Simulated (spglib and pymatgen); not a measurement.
## Cs3Cr2Cl9: a form to analyse

A powder of Cs₃Cr₂Cl₉ is hexagonal.

Simulated powder pattern, Cu Kα, λ = 1.54184 Å (kinematic, ideal powder, no thermal factors, no anomalous dispersion; the 18 strongest lines at most, above 1 %, up to 2θ = 90°):

```
2θ (°)  I/Imax (%)
------  ----------
14.04           15
17.11           56
20.32           47
24.14           29
24.43          100
28.33           44
29.49           43
29.98           80
31.98           98
34.61           71
37.75           32
43.00           20
45.49           36
49.43           22
50.08           51
53.90           17
59.19           28
82.90           15
```

**Question.** Index the lines and give the lattice centring and cell parameters.

**Answer.** Centring P, a = b = 7.2860 Å, c = 18.1765 Å, α = β = 90.00°, γ = 120.00°. Lines: 14.04° (1 0 -1 0), 17.11° (1 0 -1 2), 20.32° (1 0 -1 3), 24.14° (1 0 -1 4), 24.43° (1 1 -2 0), 28.33° (1 0 -1 5), 29.49° (0006), 29.98° (2 0 -2 2), 31.98° (2 0 -2 3), 34.61° (2 0 -2 4), 37.75° (2 0 -2 5), 43.00° (3 0 -3 0), 45.49° (2 1 -3 5), 49.43° (2 0 -2 8), 50.08° (2 2 -4 0), 53.90° (2 0 -2 9), 59.19° (2 2 -4 6), 82.90° (2 2 -4 12). The structure behind the pattern has space group P6₃/mmc (No. 194); the lines alone need not fix it.

Structure: Materials Project mp-1193179, relaxed with DFT. (spglib and pymatgen; tolerance 0.01 Å.)
